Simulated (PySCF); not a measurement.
Gas-phase reaction: Al2H6 + 6 CH3CO (acetyl) ⇌ 2 Al(OH)3 + 4 C2H2 (acetylene) + C4H10 (isobutane)

Method: PySCF energies plus ideal-gas RRHO corrections (1 bar). † marks an energy on the PBE0/def2-TZVP geometry and frequencies. MP2 freezes the core. Open shells (unrestricted): CH3CO (acetyl) (multiplicity 2); the rest are closed-shell singlets. B3LYP is the form with VWN-RPA correlation. Al2H6, Al(OH)3: computed as isolated molecules; such fragments, hydroxides, amides, oligomers or adducts are transient or little studied in the gas. MP2 isn't extrapolated to the basis-set limit; its ΔH°(298 K) is -1081.4 kJ in def2-SVP and -1309.0 kJ in def2-TZVPP. The harmonic model lacks anharmonicity and excited electronic states, which grow with temperature; levels with a mode under 35 cm⁻¹ are left out. Internal rotation in CH3CO (acetyl), C4H10 (isobutane) is treated as a harmonic vibration of one conformer, which makes the entropy rough.

ΔH° and ΔS° at 298 K: B3LYP/def2-TZVP† -1042 kJ, -183 J/K; BLYP/def2-TZVP† -994 kJ, -183 J/K; HF/def2-TZVP† -908 kJ, -183 J/K; MP2/def2-SVP† -1081 kJ, -183 J/K.

Task: With the heat capacities included, give log10 K (1 bar) at 500, 1000, 1600, 1800, 2000 K from B3LYP/def2-TZVP†, BLYP/def2-TZVP†, HF/def2-TZVP†, MP2/def2-SVP†.

Result: 
| T (K) | B3LYP/def2-TZVP† | BLYP/def2-TZVP† | HF/def2-TZVP† | MP2/def2-SVP† |
|---|---|---|---|---|
| 500 | 99.6 | 94.6 | 85.6 | 103.7 |
| 1000 | 46.1 | 43.6 | 39.1 | 48.2 |
| 1600 | 26.2 | 24.6 | 21.8 | 27.5 |
| 1800 | 22.5 | 21.1 | 18.6 | 23.7 |
| 2000 | 19.6 | 18.3 | 16.0 | 20.6 |
